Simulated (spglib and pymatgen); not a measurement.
Space group Pnma (No. 62); a = 8.4066 Å, b = 4.7082 Å, c = 8.4540 Å, α = 90.00°, β = 90.00°, γ = 90.00°

```json
[
 {"atom": "Li", "site": "4c", "symmetry": ".m.", "x": "0.0442", "y": "0.2500", "z": "0.3710"},
 {"atom": "Li", "site": "4c", "symmetry": ".m.", "x": "0.3971", "y": "0.2500", "z": "0.4800"},
 {"atom": "Li", "site": "4c", "symmetry": ".m.", "x": "0.2203", "y": "0.2500", "z": "0.7540"},
 {"atom": "H", "site": "8d", "symmetry": "1", "x": "0.3457", "y": "0.0021", "z": "0.0347"},
 {"atom": "H", "site": "8d", "symmetry": "1", "x": "0.1072", "y": "0.0063", "z": "0.1791"},
 {"atom": "H", "site": "4c", "symmetry": ".m.", "x": "0.1159", "y": "0.2500", "z": "0.9448"},
 {"atom": "H", "site": "4c", "symmetry": ".m.", "x": "0.3305", "y": "0.2500", "z": "0.2670"},
 {"atom": "Rh", "site": "4c", "symmetry": ".m.", "x": "0.2263", "y": "0.2500", "z": "0.1053"}
]
```

List the strongest reflections for neutron radiation (λ = 1.5401 Å).

Simulated powder pattern, neutron, λ = 1.5401 Å (kinematic, ideal powder, no thermal factors, coherent scattering alone; the 30 strongest lines at most, above 1 %, up to 2θ = 90°):

```csv
2θ (°),I/Imax (%),hkl
24.06,22,(111)
30.31,12,(112)
30.37,18,(211)
37.14,22,(013)
38.41,15,(203)
38.50,16,(302)
38.84,12,(311)
42.73,25,(004)
42.99,58,(400)
43.11,18,(213)
44.36,30,(401)
45.34,100,(122)
45.39,51,(221)
45.60,15,(303)
47.31,10,(410)
48.14,27,(204)
49.27,33,(222)
51.69,60,(123)
51.80,21,(321)
55.68,23,(501)
58.80,54,(205)
59.06,11,(502)
59.31,10,(511)
60.95,24,(323)
63.04,15,(224)
77.46,15,(523)
80.10,14,(126)
81.72,23,(040)
83.37,32,(622)
87.85,20,(326)
```

Structure: Materials Project mp-733455, relaxed with DFT. Analysis: spglib and pymatgen, 0.01 Å.
